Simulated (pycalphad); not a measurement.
All values are pycalphad results on the COST 507 light-alloy database (1999) (1 atm), not direct measurements. The database dates from 1999; later assessments differ in places, in temperatures and in the compounds included. Kinetics are ignored, which matters at the lower temperatures.

How does the equilibrium phase assembly of Al-10.57Zn (wt.%) change on cooling from 1100 K to 360 K?


```json
[
 {"T (K)": "915.7", "phases above": "liquid", "phases below": "fcc + liquid"},
 {"T (K)": "891.9", "phases above": "fcc + liquid", "phases below": "fcc"},
 {"T (K)": "451.4", "phases above": "fcc", "phases below": "fcc + hcp (Zn)"}
]
```
Changes were sought between steps of 20 K, so a narrower field can be missed.
